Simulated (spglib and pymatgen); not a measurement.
Space group P-1 (No. 2); a = 7.068 Å, b = 8.082 Å, c = 10.674 Å, α = 73.42°, β = 70.84°, γ = 81.69°

| atom | site | symmetry | x | y | z |
|---|---|---|---|---|---|
| Na | 2i | 1 | 0.7963 | 0.0001 | 0.4059 |
| Na | 2i | 1 | 0.0878 | 0.4787 | 0.3163 |
| Na | 1h | -1 | 0.5000 | 0.5000 | 0.5000 |
| Na | 1a | -1 | 0.0000 | 0.0000 | 0.0000 |
| Na | 2i | 1 | 0.7276 | 0.5091 | 0.1028 |
| Ge | 2i | 1 | 0.4252 | 0.8438 | 0.2298 |
| Ge | 2i | 1 | 0.3824 | 0.1577 | 0.1669 |
| Se | 2i | 1 | 0.0593 | 0.2460 | 0.1543 |
| Se | 2i | 1 | 0.3567 | 0.7437 | 0.0522 |
| Se | 2i | 1 | 0.1629 | 0.7485 | 0.4287 |
| Se | 2i | 1 | 0.4629 | 0.2547 | 0.3275 |
| Se | 2i | 1 | 0.2586 | 0.2462 | 0.7451 |

Question: Decompose the zone-centre vibrations into irreducible representations and say which are IR or Raman active.

Answer: Point group -1, 22 atoms in the primitive cell, 66 modes. Γ = 30Ag + 36Au. Acoustic: 3Au. IR active: 33Au. Raman active: 30Ag. Silent: none. (Labels as in phonopy's character tables, standard setting.)

Coordinates from mp-28355 of the Materials Project (computed, not measured). By spglib and pymatgen, symprec 0.01 Å.
